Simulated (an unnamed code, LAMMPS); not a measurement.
# How settings change the result for free surface of aqueous Rb+ and triflate, 4.2 mol of salt per kg of water at 330 K (147 atoms), part 2 of 2

One fixed geometry of free surface of aqueous Rb+ and triflate, 4.2 mol of salt per kg of water at 330 K (147 atoms) is solved on a ladder of settings.

unnamed code; Kohn-Sham DFT, PBE+D4, PAW (set soft_2), plane waves.

The cell: 49 O, 3 S, 3 C, 9 F, 80 H and 3 Rb. The network of contacts between molecules at the start is that of the classical potential that made the cell. The concentration wasn't checked against solubility and may exceed it. Sampling is at Γ alone, for a cell whose shortest periodic width is 11 Å.

So far. Step 5 (Functional HSE06+D4): Forces differ from the reference by 406 meV/Å r.m.s., 58 % of their size; the gap by +1.9 eV. It took 3.7 min and 19 cycles; the reference's time can't be set against it, since the two runs asked for unlike analyses. The program warns that the dispersion model switches parameters near this geometry, so part of the change in forces and pressure may be an artefact.

## 7. Own harder PAW set (1050 eV)

Another set of potentials is tried, to see how much of the result hangs on them. Both sets freeze the same number of core electrons. Besides, the cutoff goes from 420 to 1050 eV.

This step: Kohn-Sham DFT, PBE+D4, PAW (dft set), plane waves (unnamed code).

input.yaml

```yaml
crystal:
  lattice:
    - [10.72699, 0.0, 0.0]
    - [0.0, 10.72699, 0.0]
    - [0.0, 0.0, 26.24282]
  atoms:
    [... the 147 atom lines of step 3 ...]
kpoints:
  mp_grid: { grid: [1, 1, 1] }
hamiltonian:
  xc: pbe
  dispersion: d4
  pseudopotentials: { kind: paw, source: dft }
scf:
  occupations: { method: fixed }
output:
  forces: true
  populations: true
  dos:
    method: { smearing: { sigma: 0.1 } }
    de: 0.1
    projected: { site_lists: { C: [C], F: [F], H: [H], O: [O], Rb: [Rb] } }
  eigenvalues: true
```

Command:

```console
$ dft run input.yaml --threads 8 --pin off --max-ram 15872MiB --backend cpu --events-out ev --progress --plain --runs-dir out
```

Wall time 67 s (8 threads of Intel Xeon 6975P-C (Granite Rapids), shared host); peak memory 14 GiB; 8.2 min of CPU time.

Keys that differ from the reference: hamiltonian.pseudopotentials.kind = "paw" and hamiltonian.pseudopotentials.source = "dft".

Forces differ from the reference by 12 meV/Å r.m.s., 1.8 % of their size; the gap by +0.0055 eV. It took 67 s and 12 cycles; the reference's time can't be set against it, since the two runs asked for unlike analyses.

## 8. A run with a doubtful setting

A doubtful change is made on purpose, to see how the program answers.

This step: Kohn-Sham DFT, PBE+D4, PAW (set soft_2), localised support functions (medium) (unnamed code).

input.yaml, the sections that differ from step 7:

```yaml
hamiltonian:
  xc: pbe
  dispersion: d4
scf:
  occupations: { method: fixed }
  eigensolver: { kind: { support_functions: { accuracy: medium, radius: 1.5 } } }
  mixing: { beta: 0.2 }
  max_iter: 100
output:
  forces: true
# crystal, kpoints: as in step 7
```

Elapsed: 3 s, on 8 threads; peak memory 0.9 GiB.

The program refuses radii under 3.29 Å for these atoms at this level.

## 9. All settings compared

Each row is set against the plane-wave reference (Kohn-Sham DFT, PBE+D4, PAW (set soft_2), plane waves; r.m.s. force component 0.697 eV/Å). Energies are set beside the reference only for runs with its functional, potentials and electron count. Times are for 8 threads of Intel Xeon 6975P-C (Granite Rapids), shared host. The reference's time includes ELF and grids, which some other runs skip.

```
                                           run  Δ force, r.m.s. (meV/Å)  share of r.m.s. force (%)  Δ energy (meV/atom)  Δ gap (eV)  cycles     time  host memory (GiB)
                                     reference                        -                          -                    -           -       9     15 s                3.7
isolated slab (cell lengthened by the program)                     5.63                      0.808               0.0918     -0.0205      10     32 s                6.9
                         functional HSE06+D4 ‡                      406                       58.2                    -        1.86      19  3.7 min                8.4
                 functional r2SCAN+D4 (500 eV)                      281                       40.2                    -        0.67       9     37 s                7.8
                  own harder PAW set (1050 eV)                     12.5                       1.79                    -      0.0055      12     67 s                 14
```

‡ The program warns that the dispersion model switches parameters near this geometry, so part of these differences may be an artefact.

## 10. What the reference run shows

With the settings judged, the reference run is read for its physics.

Length of the force by element:

```
element  coordination  atoms  mean length of the force (eV/Å)  spread  least   most
      C           all      3                             2.61   0.376   2.27   3.13
      F           all      9                             1.62   0.580  0.429   2.22
      H           all     80                             1.13   0.347  0.225   2.08
      O           all     49                            0.800   0.473  0.118   2.32
     Rb           all      3                            0.482   0.199  0.219  0.699
      S           all      3                             1.96   0.125   1.81   2.12
```

Löwdin charges by element (they lack the spilled electrons, 0.040 e an atom on average):

```
element  coordination  atoms  mean charge (e)  spread   least    most
      C           all      3            0.655  0.0212   0.625   0.672
      F           all      9           -0.201  0.0202  -0.235  -0.172
      H           all     80            0.386  0.0126   0.360   0.429
      O           all     49           -0.708   0.026  -0.763  -0.655
     Rb           all      3            0.864  0.0115   0.850   0.878
      S           all      3             2.29  0.0571    2.21    2.33
```

States in the cell by windows of 1 eV, zero at the Fermi level; the larger projections on atomic orbitals stand beside the total:

```
from (eV)  to (eV)  total   O p   H s   F p  Rb p  O s
      -18      -17    8.0   0.2   1.8   0.0   0.0  5.9
      -17      -14    0.0   0.0   0.0   0.0   0.0  0.0
      -14      -13    4.0   0.1   0.0   0.9   0.0  0.4
      -13      -12    2.0   0.1   0.0   0.6   0.0  0.2
      -12      -11    2.0   0.2   0.1   0.7   0.0  0.3
      -11      -10    4.0   0.5   0.1   1.4   0.0  0.6
      -10       -9   13.3   1.2   0.3   7.6   0.1  0.4
       -9       -8   20.9   4.9   1.3   1.8  10.3  0.7
       -8       -7   31.7  16.4   6.2   0.8   6.4  0.7
       -7       -6   56.3  35.7  13.7   3.6   0.6  1.0
       -6       -5   27.7   8.7   2.0  14.7   0.1  0.6
       -5       -4   28.6  12.4   1.1  13.4   0.0  1.1
       -4       -3   40.7  32.8   2.5   1.1   0.1  3.0
       -3       -2   46.9  39.7   1.5   1.0   0.1  2.7
       -2       -1   45.8  43.9   0.3   0.1   0.1  0.6
       -1        0   47.1  46.2   0.1   0.1   0.1  0.1
        0        1    1.0   1.0   0.0   0.0   0.0  0.0
        1        4    0.0   0.0   0.0   0.0   0.0  0.0
        4        5   12.2   1.4   2.2   1.0   0.0  1.0
```

With fixed occupations the program's Fermi level is the highest filled level; weight inside the gap is the broadening of levels at its edges.

Between -26 and -18 eV lie 108 more states.

Not all projections were asked for or kept, so they needn't add up to the total.

The levels nearest the highest filled one (over half full), pooled over k-points and spins:

```
level less the highest filled one (eV)  occupation
                                -0.387           2
                                -0.356           2
                                -0.316           2
                                -0.108           2
                               -0.0173           2
                                     0           2
                                  4.36           0
                                  4.54           0
                                  4.56           0
                                  4.71           0
                                  4.93           0
                                  4.97           0
```

Planar average of the electrostatic potential energy along the normal, with the Fermi level as zero, after a running mean with a triangular window 4 Å wide at its base:

```
height (Å)  potential energy (eV)
       0.0                   6.22
       0.7                   6.23
       1.5                   6.25
       2.2                   6.26
       2.9                   6.28
       3.8                   6.25
       4.5                   6.03
       5.2                   5.61
       6.0                   5.12
       6.7                   4.51
       7.4                   3.58
       8.2                   2.42
       8.9                   1.72
       9.6                   1.72
      10.5                   2.03
      11.2                   1.92
      12.0                   1.53
      12.7                   1.22
      13.4                   1.05
      14.1                   1.09
      14.9                   1.13
      15.6                   1.13
      16.5                   1.00
      17.2                   1.33
      17.9                   2.21
      18.7                   3.14
      19.4                   3.75
      20.1                   4.38
      20.8                   5.15
      21.6                   5.81
      22.3                   6.09
      23.2                   6.15
      23.9                   6.17
      24.6                   6.18
      25.4                   6.20
      26.1                   6.22
```

Electrostatic potential energy in the cb plane at fractional x = 0.178, with atoms of O and S and C and F and H within 0.2 Å of it. With pseudopotentials it is smooth inside the atoms' cores, unlike the true potential.

Values in eV, 13 rows by 16 columns, each cell a mean:
```
  3   3   3   3   3   3   3  -1   1   3   3   2  -3 -13   0   2
  3   3   3   3   3   3   2  -2   1   3   3   2   1 -12  -5  -1
  3   3   3   3   3   3   2 -17  -6   3   3   3   2   0   0   0
  3   3   3   3   3   3   2  -9  -3   2   3   3   2   2   3   2
  3   3   3   3   3   3   3   2   1   2   3   3   3   3   3   2
  3   3   3   3   3   3   3   3   2   3   2   3   4   2  -1   1
  3   3   3   3   3   3   3  -1  -6   1   2   4   3  -3 -16  -3
  3   3   3   3   3   3   1 -12 -16   1   2   3   3  -2 -14  -2
  3   3   3   3   3   3   1  -9   1   3   3   1   2   2   0   1
  3   3   3   3   3   3   1   1   3   4   3  -4   2   3   2   2
  3   3   3   3   3   3  -8  -9   3   4   4   3   3   3   3   2
  3   3   3   3   3   3  -3 -11   3   4   4   4   4   4   3   3
  3   3   3   3   3   3   2   0   3   4   4   3   2   3   3   3
```
Columns run along c (16.0 Å, from fractional 0.03 to 0.64 of the cell; values clipped at the 3rd and 97th percentile), rows up along b (10.7 Å). Atoms in or near the plane, at fractional coordinates: O at (0.32, 0.78), H at (0.30, 0.11), H at (0.55, 0.87), H at (0.31, 0.37).

ELF in the cb plane at fractional x = 0.178, with atoms of O and S and C and F and H within 0.2 Å of it. It is the smooth field of the valence electrons, not physical close to the nuclei.

Ten even steps from '0' (0.00) to '9' (0.94), each cell a mean:
```
00000000013431000134320168788851015775773004
00000000012441000134420157678851002678751027
00000000001221000123210023489950002554564337
00000000146776300001100001279940013520499857
00011000378888610000000000013200002443689823
00123200378778510000000000000000001244444556
00123200268886200000000000000000000011101467
00012100024542100000000110000110000000001578
00000000000000000000012432000222000000000146
00000000000000000000014663000110000001343110
00000000000122100000002553001222100003788764
00000000013577520011000110025777520004886786
00000000024788861132100000048999840003775786
00000000136877882122100000027999720001578875
00000000159987872000000134203677400000245432
00000000027875541000000267620132000000000000
00000012221110100000012257740000000000001222
00000135787410000000134223420000000000036887
00000247898741000000123200000000000000157898
00000246888631000000111100000000000000367789
00000124689830000000001000000000000000599888
00000001479610000000000000000000000122267655
00000000022110000000000000234310002677631111
00000000012221000012100024578740015887883000
```
Columns run along c (16.0 Å, from fractional 0.16 to 0.77 of the cell), rows up along b (10.7 Å). Atoms in or near the plane, at fractional coordinates: O at (0.67, 0.99), S at (0.67, 0.85), C at (0.74, 0.80), O at (0.32, 0.78), H at (0.30, 0.11), H at (0.55, 0.87), H at (0.31, 0.37), O at (0.71, 0.49), H at (0.71, 0.12).

Mean Löwdin charges: C +0.65, F -0.20, H +0.39, O -0.71, Rb +0.86, S +2.29 e (they miss 1.2 % of the electrons, so they add up to more than the cell's charge). The potential slopes across the vacuum by 0.021 eV/Å: the slab bears a dipole, and with periodic images along the normal there is no flat vacuum level to read.

## 11. Local order

These statistics describe the geometry on which the runs were made.

Normalised to the volume that the atoms fill. g(r), total and by pair (bins of 0.2 Å):

```
r (Å)  total   H-H   H-O   H-F   H-C  H-Rb   H-S
 0.90   2.61  0.00  7.20  0.00  0.00  0.00  0.00
 1.10   3.04  0.00  8.35  0.00  0.00  0.00  0.00
 1.30   0.27  0.00  0.00  0.00  0.00  0.00  0.00
 1.50   0.52  0.00  0.34  0.46  0.00  0.00  0.00
 1.70   1.63  3.62  1.52  0.00  0.00  0.00  0.00
 1.90   0.63  0.53  1.08  0.32  0.00  0.00  0.00
 2.10   0.71  0.95  1.00  0.24  0.00  0.00  0.00
 2.30   0.50  0.99  0.11  0.19  0.59  0.00  0.00
 2.50   0.89  1.73  0.37  0.66  0.00  0.00  0.55
 2.70   1.39  1.58  0.78  0.71  0.00  0.83  4.29
 2.90   1.34  1.45  0.93  0.76  0.72  0.79  1.50
 3.10   1.15  0.78  1.60  0.91  0.99  1.97  1.67
 3.30   1.54  1.25  2.10  0.99  0.87  2.33  0.00
 3.50   1.36  1.33  1.56  0.53  1.77  3.42  0.25
 3.70   1.29  1.26  1.49  0.62  0.69  2.58  1.38
 3.90   1.19  1.25  1.35  0.62  1.05  0.41  1.69
 4.10   1.11  1.20  1.18  0.89  2.06  0.76  1.35
 4.30   1.06  1.10  1.04  0.63  1.05  1.20  1.89
 4.50   1.01  1.21  0.90  1.06  0.15  0.94  0.63
 4.70   1.01  0.99  1.05  1.24  0.58  1.31  1.45
 4.90   1.00  1.03  1.04  0.89  0.81  0.40  1.86
 5.10   0.98  1.14  0.98  0.77  1.11  1.60  1.22
 5.30   0.92  0.89  0.95  0.80  1.01  0.91  1.02
 5.50   1.11  1.18  1.12  0.88  0.85  1.48  0.52
 5.70   1.06  0.94  1.15  0.76  0.99  1.57  0.88
 5.90   1.10  1.23  1.07  0.95  1.19  1.00  1.18
 6.10   1.08  0.96  1.24  1.03  1.19  1.62  0.43
 6.30   1.02  1.03  1.08  0.86  0.56  1.46  0.97
```

Bonds by pair of elements; cutoffs follow the first minimum of g(r), held within bounds set by covalent radii, and pairs that aren't listed don't count as bonded:

```
pair A-B  cutoff (Å)  bonds  mean length (Å)  spread (Å)  shortest (Å)  B about A  A about B
     H-O        1.21     80                1           0             1          1       1.63
    O-Rb        3.35     18             2.92       0.176          2.67      0.367          6
     O-S        1.93      9             1.46       0.024          1.44      0.184          3
     F-C        1.62      9             1.38       0.022          1.34          1          3
    F-Rb        3.62      1             3.21           0          3.21      0.111      0.333
     C-S        2.21      3             1.88       0.052          1.83          1          1
```

The cutoff for O-Rb falls short of the minimum of g(r), so counts run low and odd coordinations can be artefacts.

How many atoms have how many bonded neighbours:

```
element  mean   1   2   3  4  5  6  8
      C     4   0   0   0  3  0  0  0
      F  1.11   8   1   0  0  0  0  0
      H     1  80   0   0  0  0  0  0
      O  2.18   7  26  16  0  0  0  0
     Rb  6.33   0   0   0  0  1  1  1
      S     4   0   0   0  3  0  0  0
```

Hydrogen bonds between water molecules (O–O under 3.5 Å, H–O···O angle under 30°):

```
hydrogen bonds to other water  molecules
                            0          1
                            1          4
                            2         17
                            3         14
                            4          4
```

First shells of the ions:

```
ion  count                 shell  mean number
 Rb      3  water O within 3.8 A         7.67
```

First main peaks of g(r), for some of the pairs, lie near 1.62 Å (H-H), 1.00 Å (H-O) and 2.75 Å (H-S). The 40 water molecules hold 2.4 hydrogen bonds each to other water on average, with a mean O–O distance of 2.90 Å. Ion shells in this frame: Rb 7.7 (water O within 3.8 Å).

The surroundings of O139, picked at random, nearest first, numbered as they follow in the input and with coordinates relative to it.

```
 atom      x      y      z  distance (Å)  bonds  Löwdin charge (e)     Fx     Fy  Fz (eV/Å)
 O139   0.00   0.00   0.00          0.00      3              -0.73  -0.06   0.27      -0.05
 H141   0.79   0.06  -0.61          1.00      1               0.40  -0.71   0.52       1.26
 H140   0.00   0.78   0.62          1.00      1               0.39   0.66  -0.89      -1.14
 H117  -2.11   1.79  -0.08          2.77      1               0.41  -0.12   1.31       0.19
Rb145  -0.89  -2.61   0.77          2.86      5               0.88   0.06  -0.07      -0.20
  O64   2.82   0.07  -0.60          2.89      2              -0.68   0.18   0.12      -1.07
  O73   1.11   2.66   0.56          2.94      2              -0.68  -0.65   0.54      -0.13
  H75   0.19   2.95   0.28          2.96      1               0.38   0.55  -0.66      -0.18
```

The column of bonds counts only the pairs H-O within 1.21 Å, O-Rb within 3.35 Å, O-S within 1.93 Å, F-C within 1.62 Å, F-Rb within 3.62 Å, C-S within 2.21 Å; other neighbours, such as metal atoms beside each other in a compound, aren't counted, and periodic images can show an atom twice.

## 12. Summary of results

| Property | Result |
| --- | --- |
| free energy per atom | -337.5713 eV/atom |
| r.m.s. force component | 0.6974 eV/Å |
| gap (highest filled to lowest empty level) | 4.362 eV |
| wall time of the 5 DFT runs | 6.3 min |

Tightening the reference moves its forces by 0.81 % with cutting off the images along the normal, within the tolerance. No finished run tests a higher cutoff or a denser k-mesh on its own, so convergence there is open. Functional HSE06+D4 (58 %) is in doubt, since the dispersion model switches parameters near this geometry. Among the changes of functional, dispersion, potentials or spin set against this reference that can be judged, functional r2SCAN+D4 (500 eV) moves the forces most, by 281 meV/Å r.m.s. (40 %). Left aside here: functional HSE06+D4 (406 meV/Å).

In the run with isolated slab (cell lengthened by the program): the potential stands 6.03 eV above the highest filled level over the upper face and 6.44 eV under the lower one, a reading of the ionisation potential at this level; the difference is the slab's dipole. In the reference run: filled and empty levels are parted by 4.36 eV (at Γ alone); a semilocal functional tends to put such gaps too low. The 40 water molecules hold 2.4 hydrogen bonds each to other water on average, with a mean O–O distance of 2.90 Å.

Caveats: The force components of 0.70 eV/Å r.m.s. reflect the temperature of the frame as well as the gap between the generating potential and DFT, above all in bond lengths inside molecules. The program warns that the dispersion model switches its C6 values near this geometry, which can put artefacts into forces and pressure. The slab bears a dipole and has periodic images along its normal, so a spurious field crosses the vacuum.

[Logs are printed without paths, hosts, clocks, repeated set-up lines and the standing remarks that a program may print on its own settings, such as how far it seeks lower states.]

[Hosts, paths, dates, database ids (printed as entryN), source tags and the programs' standing remarks are cut or masked in the printed files.]
